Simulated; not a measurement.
Someone proposes this structure and relaxes it. C2Ti2, start arrangement: linear chain, atoms in the order Ti-C-Ti-C.

```xyz
4

Ti     0.0000     0.0000    -3.5321
C      0.0000     0.0000    -1.1774
Ti     0.0000     0.0000     1.1774
C      0.0000     0.0000     3.5321
```
Charge 0, spin multiplicity 1.

Problem. Does this structure survive relaxation with PBE0-D3(BJ)/def2-TZVP, restricted as run, and what comes out?

Solution. After 30 energy evaluations the energy has fallen by 11.55 eV and the atoms rearrange to a network that is planar, 5 bonds (1 C with 2 neighbours, 1 C with 3 neighbours, 1 Ti with 2 neighbours, 1 Ti with 3 neighbours). Against the start: Newly counted as bonds: Ti1–Ti3 (4.71 → 2.18 Å), C2–C4 (4.71 → 1.29 Å). The end point (Cs): minimum.

Final geometry:
Bonds (Å): Ti1–C2 1.971, Ti1–Ti3 2.179, C2–Ti3 2.028, C2–C4 1.286, Ti3–C4 2.018; angles (°): C2–Ti1–Ti3 58.2, Ti1–C2–Ti3 66.0, Ti1–C2–C4 137.1, Ti3–C2–C4 71.1, Ti1–Ti3–C2 55.7, Ti1–Ti3–C4 92.8, C2–Ti3–C4 37.1, C2–C4–Ti3 71.9.

The run left the line of its start without a push: numerical noise or an electronic solution of lower symmetry bent it. The multiplicity was held at 1; other spin states were not compared, and one may lie lower. Bonds are judged by distance (1.2 times the sum of covalent radii, 1.32 for bridging hydrogen, 1.5 where pieces are held stiffly; atoms across a flat four-ring of two O, N, S or halogen bridges, and doubly bridged s-block atoms, are not joined).
